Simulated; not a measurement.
System: cyanogen, C2N2, net charge 0, singlet state. SMILES: N#CC#N
Coordinates optimised at B3LYP-D3(BJ)/def2-TZVP:
```xyz
4

N      0.0000     0.0000    -1.8403
C      0.0000     0.0000    -0.6880
C      0.0000     0.0000     0.6880
N      0.0000     0.0000     1.8403
```
Charge 0, spin multiplicity 1.

Quantity: vertical electron affinity (to the doublet state of charge -1; a negative value means that the extra electron is unbound and the number depends on the basis; each state is the SCF solution reached for its spin; for the singlet the Hartree-Fock reference is unstable and T1 is 0.015), in eV. Cores are frozen in the correlated levels unless marked. UHF or UKS for open shells. Spin-orbit coupling is left out. Non-relativistic. Anions need diffuse functions: aug- sets have them; def2-D sets add few. 

| level | program | vertical electron affinity (eV) |
|---|---|---|
| SVWN5/def2-TZVPD | unnamed code | 0.32 |
| PBE/def2-TZVPD | unnamed code | 0.14 |
| r2SCAN/def2-TZVPD | unnamed code | 0.21 |
| B3LYP/def2-TZVPD | unnamed code | 0.22 |
| PBE0/def2-TZVPD | unnamed code | 0.20 |
| BHLYP/def2-TZVPD | unnamed code | 0.15 |
| CAM-B3LYP/def2-TZVPD | unnamed code | 0.24 |
| wB97M-V/def2-TZVPD | unnamed code | 0.00 |
| wB97X-V/def2-TZVPD | unnamed code | 0.08 |
| wB97X/def2-TZVPD | unnamed code | 0.13 |
| CCSD/aug-cc-pVDZ | unnamed code | -0.42 |
| CCSD/aug-cc-pVTZ | unnamed code | -0.22 |
| CCSD(T)/aug-cc-pVDZ | unnamed code | -0.43 |
| CCSD(T)/aug-cc-pVTZ | unnamed code | -0.24 |
